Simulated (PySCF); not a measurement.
Gas-phase reaction: 2 SiCl₂ + SiH₂Cl + HCl → 3 SiHCl₂

Energies from PySCF (xtb for GFN2), thermal terms from the rigid-rotor harmonic-oscillator model, ideal gas at 1 bar. † marks an energy on the PBE0/def2-TZVP geometry and frequencies; other levels use their own. MP2 and CCSD(T) freeze the core. Open shells (unrestricted): SiH₂Cl (multiplicity 2), SiHCl₂ (multiplicity 2); the rest are closed-shell singlets. GFN2 has no spin-polarisation term. SiH₂Cl, SiHCl₂: computed as isolated molecules; such fragments, hydroxides, amides, oligomers or adducts are transient or little studied in the gas. MP2 isn't extrapolated to the basis-set limit. CCSD(T) isn't extrapolated to the basis-set limit.

```csv
level,"ΔH°(298 K), kJ"
BLYP/def2-TZVP†,[?]
CCSD(T)/def2-TZVPP†,-44
GFN2-xTB,-47
M06-2X/def2-TZVP†,[?]
MP2/def2-SVP†,-65
MP2/def2-TZVPP†,[?]
PBE/def2-TZVP†,-58
PBE0/def2-QZVP†,-79
PBE0/def2-TZVP,-82
r2SCAN/def2-TZVP†,-109
LDA/def2-TZVP†,[?]
```

Complete the blanks.


- BLYP/def2-TZVP†, ΔH°(298 K), kJ: -21
- M06-2X/def2-TZVP†, ΔH°(298 K), kJ: -62
- MP2/def2-TZVPP†, ΔH°(298 K), kJ: -71
- LDA/def2-TZVP†, ΔH°(298 K), kJ: -70
